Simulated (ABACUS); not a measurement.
Sensitivity of a calculation on the (001) slab of TlAuO2 (cut from a parent of space group no. 194; 8 atoms in the cell) to its settings

```
AuTlO2
1.0
    3.39707     0.00000     0.00000
   -1.69853     2.94195     0.00000
    0.00000     0.00000    22.49540
Tl Au O
2 2 4
Direct
  0.00000   0.00000   0.68417
  0.00000   0.00000   0.40587
  0.66667   0.33333   0.54502
  0.33333   0.66667   0.26672
  0.66667   0.33333   0.45498
  0.33333   0.66667   0.35676
  0.33333   0.66667   0.73328
  0.66667   0.33333   0.63506
```

Base run A: LDA (PW92), numerical atomic orbitals TZDP (confined pseudo-atomic orbitals; energy shift 0.01 Ry), PseudoDojo 0.4 standard norm-conserving LDA (tails mended) pseudopotentials run with ABACUS, self-consistent single point.

Its settings: basis = TZDP numerical atomic orbitals, energy shift 0.01 Ry; KPT = Gamma 9 9 1 0 0 0; basis_type = lcao; dft_functional = PWLDA; ecutwfc = 100 Ry; smearing_method = gaussian; smearing_sigma = 0.00734986 Ry; potentials = PseudoDojo 0.4 standard norm-conserving LDA (tails mended); symmetry = 1; symmetry_prec = 1e-05; ks_solver = genelpa; scf_nmax = 100; scf_thr = 1.0e-07; mixing_type = pulay.

The atom-centred basis is finite, which shifts total energies against plane waves. No dipole correction was used; where the two faces of such a cut differ, images can couple through a dipole. Forces and stress are left out: the polarisation orbitals used for some of these elements are too diffuse to give them reliably, and gaps can carry the same lack. The bare cut can leave dangling bonds, and the run has no spin polarisation, so a lower magnetic or reconstructed surface may exist. No clean gap shows at this smearing width and mesh (spacing up to 0.24 Å⁻¹); the mesh is coarse for partly filled bands, so the values carry mesh errors.

ΔF is the free energy per atom less that of run A. 

Runs:
- B: smearing_sigma: 0.00734986 Ry → 0.00367493 Ry
- C: smearing_sigma: 0.00734986 Ry → 0.0220496 Ry; KPT: Gamma 9 9 1 0 0 0 → Gamma 11 11 1 0 0 0
- D: ecutwfc: 100 Ry → 150 Ry
- E: ecutwfc: 100 Ry → 200 Ry
- F: KPT: Gamma 9 9 1 0 0 0 → Gamma 6 6 1 0 0 0
- G: efield_flag: default → 1; dip_cor_flag: default → 1; efield_dir: default → 2; efield_pos_max: default → 0.95; efield_pos_dec: default → 0.1; efield_amp: default → 0
- H: KPT: Gamma 9 9 1 0 0 0 → Gamma 9 9 1 0.5 0.5 0
- I: scf_nmax: 100 → 200; mixing_ndim: default → 4

```json
[
 {"run": "A", "ΔF (meV/atom)": "0.00", "k-points": "12"},
 {"run": "B", "ΔF (meV/atom)": "2.00", "k-points": "12"},
 {"run": "C", "ΔF (meV/atom)": "-12.8", "k-points": "16"},
 {"run": "D", "ΔF (meV/atom)": "0.01", "k-points": "12"},
 {"run": "E", "ΔF (meV/atom)": "0.01", "k-points": "12"},
 {"run": "F", "ΔF (meV/atom)": "0.24", "k-points": "7"},
 {"run": "G", "ΔF (meV/atom)": "7.7", "k-points": "41"},
 {"run": "H", "ΔF (meV/atom)": "0.73", "k-points": "25"},
 {"run": "I", "ΔF (meV/atom)": "0.00", "k-points": "12"}
]
```

Run C against A: The free energy drops by 12.8 meV/atom.

Run B against A: The free energy goes up by 2.0 meV/atom.

Small differences between rows can be mesh errors.

The atomic orbitals were generated for these runs; they are not ABACUS's published sets and were checked against plane waves on a few crystals only.

“Tails mended”: in these copies of the files the far tail of each local potential was reset to the Coulomb form.
